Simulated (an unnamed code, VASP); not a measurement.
**Al7B2N9 (random alloy of the wurtzite AlN-BN line, x = 0.2222) in two plane-wave programs**

Wanted: the spread between two codes on one cell, functional and k mesh. Of the first pair: The structure shown is the start of the unnamed-code relaxation below; VASP solves that cell, so the two are compared at the walk's first step.

Calculated with the unnamed code; plane waves, with VASP 6.6.1 beside it; PBE.

## (1) Set-up

The cell holds 72 atoms: 28 Al, 36 N and 8 B. Cell: a = 9.010 Å, b = 9.010 Å, c = 9.689 Å, α = 90.0°, β = 90.0°, γ = 120.0°. It derives from AlN (wurtzite AlN-BN), repeated 3×3×2. Wurtzite AlN-BN: 72 atoms, 8 of 36 Al sites given to B at random, cell and internal coordinates interpolated linearly between the end members (Vegard's rule); (so at first; earlier steps may have moved the atoms), displaced by a Gaussian of 0.02 A. Lattice constants are starting values near those of PBE.

As a file:

```xyz
72
Lattice="9.0104 0.0000 0.0000 -4.5052 7.8032 0.0000 0.0000 0.0000 9.6892" Properties=species:S:1:pos:R:3 pbc="T T T"
Al   -4.4727    7.7910    9.6787
Al    0.0349    1.7188    2.4287
Al    4.4987    7.7956    4.8673
Al    0.0008    1.7457    7.2449
Al   -1.4837    2.5874    9.6868
Al   -1.5155    4.3272    2.4086
Al   -1.5167    4.3689    7.2679
Al   -3.0010    5.2145    0.0060
Al    5.9918    5.2272    4.8549
Al   -2.9808    6.9666    7.3106
Al    3.0080    1.7493    2.4179
Al    3.0074    0.0024    4.8312
Al    3.0274    1.7378    7.2595
Al    1.4949    2.6020    9.6768
Al    1.5098    4.3470    2.4004
Al    1.4964    2.6018    4.8172
Al    1.5087    4.3089    7.2662
Al   -0.0005    5.1866    0.0255
Al    0.0325    6.9430    2.3983
Al    0.0160    6.9371    7.2632
Al    6.0007    1.6853    2.4430
Al    1.4990    7.8008    4.8450
Al    6.0119    1.7281    7.2768
Al    4.5060    4.3306    2.4490
Al    4.4797    2.6074    4.8547
Al    4.5165    4.3399    7.2726
Al    3.0416    5.2243    0.0132
Al    3.0197    6.9571    2.4143
N    -0.0214    1.7514    0.5299
N    -0.0050    0.0293    2.9571
N    -0.0220    1.7306    5.4030
N     0.0229    0.0180    7.8529
N    -1.5205    4.3298    0.5866
N     7.4917    2.5876    2.9980
N    -1.4869    4.3313    5.4028
N     7.4959    2.6049    7.8849
N    -3.0105    6.9133    0.5690
N    -2.9849    5.2079    3.0160
N    -3.0094    6.9460    5.4191
N     5.9790    5.1733    7.8328
N     2.9630    1.7279    0.5925
N     2.9995    0.0037    3.0065
N     3.0110    1.7365    5.4432
N     2.9907    0.0085    7.8444
N     1.5157    4.3262    0.6004
N     1.5051    2.6159    2.9792
N     1.5081    4.3520    5.4034
N     1.4694    2.6235    7.8511
N     0.0393    6.8991    0.6007
N     0.0173    5.1985    2.9862
N    -0.0124    6.9466    5.3977
N    -0.0020    5.2195    7.8579
N     6.0193    1.7387    0.5896
N     6.0507    0.0088    2.9963
N     5.9844    1.7237    5.4007
N     6.0034    0.0197    7.8471
N     4.5232    4.3857    0.5710
N     4.4994    2.6147    2.9918
N     4.5311    4.3329    5.4082
N     4.5037    2.6243    7.8503
N     2.9709    6.9482    0.5844
N     3.0200    5.1909    3.0374
N     2.9857    6.9138    5.4597
N     2.9917    5.1774    7.8604
B     7.4863    2.6057    4.8779
B    -3.0076    6.9479    2.4391
B     3.0066    0.0176    0.0063
B    -0.0246    5.2132    4.8605
B     6.0175    0.0027    0.0016
B     4.5490    2.5631    9.6763
B     2.9768    5.1669    4.8116
B     2.9969    6.9094    7.2892
```

## (2) the unnamed code: relaxation, PBE

The unnamed code runs on its default PAW (the set named soft_2) files.

The two programs are compared at the cell with which this relaxation starts, whose forces are those of its first step.

input.yaml reads:

```yaml
crystal:
  lattice:
    - [9.01038, 0.0, 0.0]
    - [-4.50519, 7.80322, 0.0]
    - [0.0, 0.0, 9.68924]
  atoms:
    - { symbol: Al, position: [0.00282, 0.99843, 0.99891] }
    - { symbol: "N", position: [0.10984, 0.22444, 0.05469] }
    - { symbol: Al, position: [0.11401, 0.22027, 0.25066] }
    - { symbol: "N", position: [0.00132, 0.00375, 0.30519] }
    - { symbol: Al, position: [0.99879, 0.99902, 0.50234] }
    - { symbol: "N", position: [0.10845, 0.22178, 0.55763] }
    - { symbol: Al, position: [0.11195, 0.22372, 0.74773] }
    - { symbol: "N", position: [0.0037, 0.00231, 0.81048] }
    - { symbol: Al, position: [0.00112, 0.33158, 0.99975] }
    - { symbol: "N", position: [0.10869, 0.55487, 0.06054] }
    - { symbol: Al, position: [0.10907, 0.55454, 0.24858] }
    - { symbol: "N", position: [0.99726, 0.33161, 0.30942] }
    - { symbol: B, position: [0.99782, 0.33393, 0.50343] }
    - { symbol: "N", position: [0.11251, 0.55506, 0.55761] }
    - { symbol: Al, position: [0.11162, 0.55989, 0.7501] }
    - { symbol: "N", position: [0.99883, 0.33382, 0.81378] }
    - { symbol: Al, position: [0.00106, 0.66825, 0.00062] }
    - { symbol: "N", position: [0.10887, 0.88596, 0.05872] }
    - { symbol: B, position: [0.1114, 0.89039, 0.25173] }
    - { symbol: "N", position: [0.00243, 0.6674, 0.31127] }
    - { symbol: Al, position: [0.99993, 0.66988, 0.50106] }
    - { symbol: "N", position: [0.11108, 0.89014, 0.55929] }
    - { symbol: Al, position: [0.11557, 0.89278, 0.75451] }
    - { symbol: "N", position: [0.99505, 0.66297, 0.8084] }
    - { symbol: B, position: [0.33481, 0.00225, 0.00065] }
    - { symbol: "N", position: [0.43956, 0.22144, 0.06115] }
    - { symbol: Al, position: [0.44593, 0.22418, 0.24954] }
    - { symbol: "N", position: [0.33313, 0.00048, 0.31029] }
    - { symbol: Al, position: [0.33393, 0.00031, 0.49862] }
    - { symbol: "N", position: [0.44544, 0.22253, 0.56178] }
    - { symbol: Al, position: [0.44734, 0.2227, 0.74923] }
    - { symbol: "N", position: [0.33246, 0.00109, 0.8096] }
    - { symbol: Al, position: [0.33263, 0.33345, 0.99872] }
    - { symbol: "N", position: [0.44542, 0.55441, 0.06197] }
    - { symbol: Al, position: [0.4461, 0.55708, 0.24774] }
    - { symbol: "N", position: [0.33466, 0.33523, 0.30748] }
    - { symbol: Al, position: [0.33278, 0.33342, 0.49717] }
    - { symbol: "N", position: [0.44623, 0.55772, 0.55767] }
    - { symbol: Al, position: [0.44354, 0.55219, 0.74992] }
    - { symbol: "N", position: [0.33118, 0.33621, 0.81029] }
    - { symbol: Al, position: [0.33229, 0.66468, 0.00263] }
    - { symbol: "N", position: [0.44643, 0.88413, 0.062] }
    - { symbol: Al, position: [0.44849, 0.88976, 0.24752] }
    - { symbol: "N", position: [0.33502, 0.6662, 0.3082] }
    - { symbol: B, position: [0.33131, 0.66808, 0.50164] }
    - { symbol: "N", position: [0.44373, 0.89022, 0.55708] }
    - { symbol: Al, position: [0.44628, 0.88901, 0.74961] }
    - { symbol: "N", position: [0.33422, 0.66889, 0.81099] }
    - { symbol: B, position: [0.66802, 0.00035, 0.00016] }
    - { symbol: "N", position: [0.77945, 0.22282, 0.06085] }
    - { symbol: Al, position: [0.77397, 0.21598, 0.25214] }
    - { symbol: "N", position: [0.67209, 0.00113, 0.30924] }
    - { symbol: Al, position: [0.66621, 0.99969, 0.50004] }
    - { symbol: "N", position: [0.77462, 0.2209, 0.55739] }
    - { symbol: Al, position: [0.77795, 0.22146, 0.75102] }
    - { symbol: "N", position: [0.66754, 0.00253, 0.80988] }
    - { symbol: B, position: [0.6691, 0.32847, 0.99866] }
    - { symbol: "N", position: [0.78302, 0.56204, 0.05893] }
    - { symbol: Al, position: [0.77758, 0.55498, 0.25275] }
    - { symbol: "N", position: [0.6669, 0.33508, 0.30878] }
    - { symbol: Al, position: [0.66424, 0.33414, 0.50104] }
    - { symbol: "N", position: [0.78051, 0.55527, 0.55817] }
    - { symbol: Al, position: [0.77934, 0.55617, 0.75058] }
    - { symbol: "N", position: [0.66799, 0.33631, 0.81021] }
    - { symbol: Al, position: [0.67232, 0.66951, 0.00136] }
    - { symbol: "N", position: [0.77494, 0.89043, 0.06031] }
    - { symbol: Al, position: [0.78092, 0.89157, 0.24917] }
    - { symbol: "N", position: [0.66778, 0.66523, 0.31348] }
    - { symbol: B, position: [0.66145, 0.66215, 0.49659] }
    - { symbol: "N", position: [0.77437, 0.88602, 0.56348] }
    - { symbol: B, position: [0.77533, 0.88545, 0.7523] }
    - { symbol: "N", position: [0.66378, 0.6635, 0.81125] }
kpoints:
  mp_grid: { grid: [1, 1, 1] }
hamiltonian:
  xc: pbe
scf:
  occupations: { method: fixed }
output:
  forces: true
relax:
  f_tol: 0.05
  max_steps: 150
  cell: {}
```

Launch:

```bash
> dft run input.yaml --threads 4 --pin off --max-ram 8192MiB --backend cpu --events-out ev --progress --plain --runs-dir out
```

Numbers of over 12 decimals in the logs are rounded to 6 here.

What it wrote:

```text
Engine: dft, aarch64-unknown-linux-gnu
Pseudopotentials: kind: paw
Pseudopotential: Al, paw, valence charge 3, recommended cutoff 420 eV (normal), Al.paw
Pseudopotential: N, paw, valence charge 5, recommended cutoff 420 eV (normal), N.paw
Pseudopotential: B, paw, valence charge 3, recommended cutoff 420 eV (normal), B.paw
Functional definition: PBE
  parameter kappa = 0.804
  parameter beta = 0.066725
  exchange = pbe_x(kappa = kappa, mu = beta*pi^2/3)
  correlation = pbe_c(beta = beta)
Crystal: 72 atoms, lattice volume = 681.250 Å³
Basis set: ecut = 420 eV, 13245 PW (Γ), exchange–correlation on 128×128×144 points (8 copies of the dense FFT grid, shifted against one another)
Bands: 216, of which v1, the nominal top of the filled ones, is band 144 counted from 1 (143 counted from 0)
Symmetry: 1 space group operations
Space group: P1 (ITA 1), of the structure as read, at distance tolerance 8.8e-5 Å
k-points: 1
Non-local potential: Al, projectors of the file, l = 0: 2, l = 1: 2, l = 2: 1
Non-local potential: N, projectors of the file, l = 0: 2, l = 1: 2, l = 2: 1
Non-local potential: B, projectors of the file, l = 0: 2, l = 1: 2, l = 2: 1
PAW form: soft (Blöchl's): semilocal exchange-correlation on the pseudo side does not see the compensation charge
PAW one-centre angular grid: Al, 110 points (default); XC on 64 Gauss nodes
PAW one-centre angular grid: N, 110 points (default); XC on 64 Gauss nodes
PAW one-centre angular grid: B, 110 points (default); XC on 64 Gauss nodes
Initial density: superposition of atomic densities (neutral atoms: chi_scale 0, normalization atom), corrected by the library's trained network
Initial wavefunctions: pseudopotential atomic-orbital guess
Functional: x = pbe(κ = 0.804, μ = 0.219515), c = pbe(β = 0.066725)
SCF iter   1: F=—  HF=-30188.086492 eV  |F-HF|=—  |Δ(HF+E_count)|=         —  Δρ=4.79e-3  dr2=1.66e-1  ethr=1.77e-3  ⟨swp⟩=4.0  Hψ=738  notcnv=0  defer=70
preconditioner: auto → Resta (q_TF=auto, 2.364 Å⁻¹)  ε∞=4.3  [insulator: Δε(μ)=4.234 eV  Ē_g=13.334 eV  n_scr=144 (ndim 8)  ℏωp=24.1 eV  f_vac=0.000  ε∞_Penn≈4.3]
SCF iter   2: F=—  HF=-30188.047970 eV  |F-HF|=—  |Δ(HF+E_count)|=   3.85e-2  Δρ=2.00e-3  dr2=2.38e-2  ethr=5.77e-5  ⟨swp⟩=2.0  Hψ=370  notcnv=0  defer=70
SCF iter   3: F=—  HF=-30188.046764 eV  |F-HF|=—  |Δ(HF+E_count)|=   1.21e-3  Δρ=8.41e-4  dr2=4.73e-3  ethr=8.25e-6  ⟨swp⟩=2.0  Hψ=259  notcnv=0  defer=38
automatic band count: iteration 3 solves 184 bands in place of 216: the levels show a gap, and the empty bands left out lie too high to hold charge; the band table lists the bands solved (type scf.n_extra_bands for more)
SCF iter   4: F=—  HF=-30188.047010 eV  |F-HF|=—  |Δ(HF+E_count)|=   2.47e-4  Δρ=2.17e-4  dr2=2.78e-4  ethr=1.64e-6  ⟨swp⟩=3.0  Hψ=294  notcnv=0  defer=38
SCF iter   5: F=—  HF=-30188.047132 eV  |F-HF|=—  |Δ(HF+E_count)|=   1.21e-4  Δρ=9.19e-5  dr2=5.24e-5  ethr=9.66e-8  ⟨swp⟩=2.0  Hψ=293  notcnv=0  defer=35
SCF iter   6: F=—  HF=-30188.045730 eV  |F-HF|=—  |Δ(HF+E_count)|=   1.40e-3  Δρ=2.69e-5  dr2=3.53e-6  ethr=1.82e-8  ⟨swp⟩=3.0  Hψ=320  notcnv=0  defer=35
SCF iter   7: F=—  HF=-30188.045732 eV  |F-HF|=—  |Δ(HF+E_count)|=   1.97e-6  Δρ=8.20e-6  dr2=4.47e-7  ethr=1.22e-9  ⟨swp⟩=2.0  Hψ=293  notcnv=0  defer=35
SCF iter   8: F=-30188.045732 eV  HF=-30188.045732 eV  |F-HF|=7.05e-9  |Δ(HF+E_count)|=   2.97e-8  Δρ=2.74e-6  dr2=4.32e-8  ethr=3.47e-11  ⟨swp⟩=4.0  Hψ=545  notcnv=0
SCF 1 converged in 8 iterations: F = -30188.045732 eV  dr2 = 4.32e-8
  greatest PAW one-centre occupation: 0.794 electrons in one spin orbital (limit 2), on the N atom at site 51 (counted from 0), in its partial waves of l = 0
relax step   1: F+E_penalty+E_count = -30188.04573239 eV  Δ(F+E_penalty+E_count) = +0.000e0 eV  max|allowed force component| = 4.468e0 eV/Å  Δτ_max = 0.0000 Å  P = +8.182 GPa  Ω = 681.250 Å³  (8 SCF iters, dr2 threshold 1.00e-7 eV, accepted)
Crystal: 72 atoms, lattice volume = 676.993 Å³
Basis set: ecut = 420 eV, 13157 PW (Γ), exchange–correlation on 128×128×144 points (8 copies of the dense FFT grid, shifted against one another)
Initial density: handed on by an earlier stage of this run
Initial wavefunctions: those handed on with the density
iter 1 solved again at ethr=1.38e-3 eV; its pass at ethr=3.10e-3 eV (dr2=3.98e0 eV) is discarded
SCF iter   1: F=—  HF=-30198.558207 eV  |F-HF|=—  |Δ(HF+E_count)|=         —  Δρ=2.22e-2  dr2=4.01e0  ethr=1.38e-3  ⟨swp⟩=1.0  Hψ=624  notcnv=0  defer=35
automatic band count: iteration 1 solves 184 bands in place of 216: the levels show a gap, and the empty bands left out lie too high to hold charge; the band table lists the bands solved (type scf.n_extra_bands for more)
preconditioner: auto → Resta (q_TF=auto, 2.366 Å⁻¹)  ε∞=4.9  [insulator: Δε(μ)=4.332 eV  Ē_g=12.262 eV  n_scr=144 (ndim 8)  ℏωp=24.2 eV  f_vac=0.000  ε∞_Penn≈4.9]
[...]
atom  32  N      0.00293581     0.00178483    -0.00154732
  atom  33  Al     0.00336534    -0.00083345    -0.00257477
  atom  34  N      0.00267962     0.00145025     0.00123886
  atom  35  Al    -0.00316410     0.00086172    -0.00391935
  atom  36  N      0.00290157    -0.00146104    -0.00040879
  atom  37  Al     0.00225163     0.00056990    -0.00194587
  atom  38  N     -0.00192037    -0.00414397     0.00208383
  atom  39  Al    -0.00426403    -0.00033210    -0.00167247
  atom  40  N      0.00220547     0.00213703     0.00133686
  atom  41  Al     0.00287760    -0.00008150    -0.00709004
  atom  42  N      0.00416148    -0.00139681     0.00694775
  atom  43  Al     0.00105607    -0.00072562    -0.00610047
  atom  44  N     -0.00059411     0.00123553    -0.00447748
  atom  45  B      0.00167091     0.00528781     0.00351385
  atom  46  N     -0.00286857    -0.00205372     0.00233862
  atom  47  Al    -0.00558497     0.00383585     0.00098020
  atom  48  N      0.00610305     0.00071909     0.00224435
  atom  49  B     -0.00830658    -0.00630624    -0.00097093
  atom  50  N     -0.00358078    -0.00175898    -0.00179596
  atom  51  Al    -0.00492288    -0.00032261     0.00179842
  atom  52  N      0.00002029     0.00039663     0.00251496
  atom  53  Al    -0.00306863     0.00270986    -0.00210508
  atom  54  N     -0.00131150    -0.00085201    -0.00208387
  atom  55  Al     0.00494561     0.00254721    -0.00236602
[...]
atom  65  Al    -0.00251972    -0.00163140    -0.00102024
  atom  66  N     -0.00963059    -0.00070841    -0.00069957
  atom  67  Al     0.00204019     0.00153765    -0.00404802
  atom  68  N      0.00472050     0.00206151     0.00108463
  atom  69  B     -0.00400750    -0.00037155     0.00041140
  atom  70  N     -0.00250191    -0.00388330    -0.00002040
  atom  71  B      0.00421662     0.00112819     0.00178986
  atom  72  N     -0.00036594    -0.00313298     0.00050953
  max |Σ_I F_I| component: 5.25e-5 eV/Å
--- Stress (GPa, compression-positive) ---
        0.028490      -0.004420      -0.003809
       -0.004445       0.031403      -0.000358
       -0.003810      -0.000392       0.009954
  P = ⅓ Tr σ = 0.0233 GPa (0.233 kbar)
--- Relaxed structure (14 steps of the walk, 14 accepted, 2 SCFs on fresh bases) ---
  F+E_penalty+E_count = -30201.42863806 eV   max|allowed force component| = 9.631e-3 eV/Å   (the final SCF, on the basis selected at the relaxed cell)
  cell:  # Å, volume = 694.9894 Å³
    - [9.162528, 0.088943, -0.082247]
    - [-4.504237, 7.837229, -0.011021]
    - [-0.088444, -0.064747, 9.625842]
  atoms:
    - { symbol: Al, position: [-0.014972, 0.996917, 1.003333] }
    - { symbol: N, position: [0.115751, 0.222326, 0.060800] }
    - { symbol: Al, position: [0.109303, 0.215345, 0.257964] }
    - { symbol: N, position: [0.00502698, -0.014258, 0.310370] }
    - { symbol: Al, position: [0.996374, 0.994475, 0.507603] }
    - { symbol: N, position: [0.098218, 0.234426, 0.549221] }
    - { symbol: Al, position: [0.102848, 0.221257, 0.746482] }
    - { symbol: N, position: [-0.025404, -0.012070, 0.802322] }
    - { symbol: Al, position: [0.00120321, 0.336700, 1.006568] }
    - { symbol: N, position: [0.121416, 0.560275, 0.078221] }
    - { symbol: Al, position: [0.115704, 0.561290, 0.279949] }
    - { symbol: N, position: [0.993089, 0.326877, 0.325693] }
    - { symbol: B, position: [0.991378, 0.332055, 0.497077] }
    - { symbol: N, position: [0.069972, 0.517739, 0.544789] }
    - { symbol: Al, position: [0.105832, 0.549280, 0.736990] }
    - { symbol: N, position: [1.003605, 0.337183, 0.815631] }
    - { symbol: Al, position: [-0.00663369, 0.657446, 0.013435] }
    - { symbol: N, position: [0.063395, 0.867665, 0.086341] }
    - { symbol: B, position: [0.088833, 0.878571, 0.243729] }
    - { symbol: N, position: [0.00447502, 0.688066, 0.307275] }
    - { symbol: Al, position: [0.989316, 0.664695, 0.502394] }
    - { symbol: N, position: [0.116939, 0.888387, 0.572119] }
    - { symbol: Al, position: [0.111558, 0.888548, 0.765831] }
    - { symbol: N, position: [1.001630, 0.664287, 0.815439] }
    - { symbol: B, position: [0.408261, 0.036216, -0.022862] }
    - { symbol: N, position: [0.463210, 0.210219, 0.038771] }
    - { symbol: Al, position: [0.438445, 0.210053, 0.241079] }
    - { symbol: N, position: [0.302435, -0.017143, 0.294410] }
    - { symbol: Al, position: [0.323815, -0.012229, 0.490687] }
    - { symbol: N, position: [0.442460, 0.215829, 0.559330] }
    - { symbol: Al, position: [0.449348, 0.225051, 0.754335] }
    - { symbol: N, position: [0.346083, 0.0041133, 0.829459] }
    - { symbol: Al, position: [0.337215, 0.331639, 0.998035] }
    - { symbol: N, position: [0.450108, 0.560720, 0.062435] }
    - { symbol: Al, position: [0.452002, 0.558227, 0.259269] }
    - { symbol: N, position: [0.336106, 0.331654, 0.304714] }
    - { symbol: Al, position: [0.331320, 0.340417, 0.499652] }
    - { symbol: N, position: [0.464157, 0.586729, 0.541505] }
    - { symbol: Al, position: [0.452917, 0.568751, 0.741638] }
    - { symbol: N, position: [0.334597, 0.338524, 0.799642] }
    - { symbol: Al, position: [0.333440, 0.672318, -0.00192253] }
    - { symbol: N, position: [0.465931, 0.918723, 0.038540] }
    - { symbol: Al, position: [0.442071, 0.896033, 0.242528] }
    - { symbol: N, position: [0.348995, 0.677902, 0.330303] }
    - { symbol: B, position: [0.398933, 0.701171, 0.481484] }
    - { symbol: N, position: [0.440471, 0.867351, 0.551175] }
    - { symbol: Al, position: [0.451220, 0.883133, 0.752676] }
    - { symbol: N, position: [0.327348, 0.662222, 0.804658] }
    - { symbol: B, position: [0.673765, 0.00632362, -0.010689] }
[...]
- { symbol: Al, position: [0.774269, 0.220148, 0.245777] }
[...]
- { symbol: Al, position: [0.673529, 0.998568, 0.505088] }
[...]
- { symbol: Al, position: [0.783963, 0.220803, 0.757731] }
[...]
- { symbol: B, position: [0.670326, 0.326621, 0.990722] }
    - { symbol: N, position: [0.756743, 0.518885, 0.051709] }
    - { symbol: Al, position: [0.776055, 0.554242, 0.252324] }
    - { symbol: N, position: [0.660841, 0.328733, 0.307814] }
    - { symbol: Al, position: [0.667151, 0.334773, 0.500871] }
    - { symbol: N, position: [0.756678, 0.567006, 0.555924] }
    - { symbol: Al, position: [0.779073, 0.563404, 0.755066] }
    - { symbol: N, position: [0.669989, 0.335350, 0.824196] }
    - { symbol: Al, position: [0.669317, 0.673534, -0.000705562] }
    - { symbol: N, position: [0.758228, 0.908197, 0.056328] }
    - { symbol: Al, position: [0.778133, 0.891746, 0.252734] }
    - { symbol: N, position: [0.672770, 0.673107, 0.330558] }
    - { symbol: B, position: [0.673524, 0.674752, 0.501526] }
    - { symbol: N, position: [0.769312, 0.867368, 0.573731] }
    - { symbol: B, position: [0.777206, 0.882034, 0.750337] }
    - { symbol: N, position: [0.679107, 0.693703, 0.805562] }
```

Wall time 52 s (4 threads of Arm Neoverse V1, shared host); peak memory 0.78 GiB.

The column dr2 measures how far the density is from self-consistency, as an energy; F and HF (Harris–Foulkes) agree once it is small.

[end of part 1 of 2]

[Lines on the potential files, build, host, timing and source positions are cut from VASP's logs without a mark.]

[Logs are printed without paths, hosts, clocks, repeated set-up lines and the standing remarks that a program may print on its own settings, such as how far it seeks lower states.]

[Hosts, paths, dates, database ids (printed as entryN), source tags and the programs' standing remarks are cut or masked in the printed files.]

[VASP runs that did not converge can be left out without a line of their own.]
